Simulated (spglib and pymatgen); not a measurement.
Total pair distribution g(r) of the ideal crystal, all pairs weighted alike, broadened by a Gaussian of σ = 0.08 Å:

(r (Å), g(r)): (2.1, 0.00); (2.2, 0.07); (2.3, 0.90); (2.4, 3.08); (2.5, 3.67); (2.6, 2.94); (2.7, 2.14); (2.8, 0.70); (2.9, 0.10); (3.0, 0.29); (3.1, 0.64); (3.2, 0.47); (3.3, 0.60); (3.4, 1.81); (3.5, 2.20); (3.6, 0.68); (3.7, 0.24); (3.8, 0.62); (3.9, 0.76); (4.0, 0.67); (4.1, 0.48); (4.2, 0.70); (4.3, 1.44); (4.4, 1.73); (4.5, 1.19); (4.6, 1.20); (4.7, 1.33); (4.8, 1.36); (4.9, 1.42); (5.0, 1.02); (5.1, 0.54); (5.2, 0.22); (5.3, 0.31); (5.4, 0.71); (5.5, 0.95); (5.6, 0.98); (5.7, 1.24); (5.8, 1.16); (5.9, 0.75); (6.0, 0.95)

Question: Pick the candidate that matches the pair distribution.
(A) Ca(Mo3S4)2, R-3, hexagonal axes (No. 148), a = b = 9.2354 Å, c = 11.3903 Å, α = β = 90.00°, γ = 120.00°
(B) K(MoS)3, P6₃/m (No. 176), a = b = 9.5916 Å, c = 4.4762 Å, α = β = 90.00°, γ = 120.00°
(C) Al(MoS2)4, R3m, hexagonal axes (No. 160), a = b = 6.9796 Å, c = 16.8325 Å, α = β = 90.00°, γ = 120.00°

Answer: A, Ca(Mo3S4)2, R-3, hexagonal axes (No. 148), a = b = 9.2354 Å, c = 11.3903 Å, α = β = 90.00°, γ = 120.00°

Other candidates: Al(MoS2)4, DFT-relaxed, Materials Project mp-554868; K(MoS)3, DFT-relaxed, Materials Project mp-1103996.

Structure: Materials Project mp-8530, relaxed with DFT. Analysis: spglib and pymatgen, 0.01 Å.
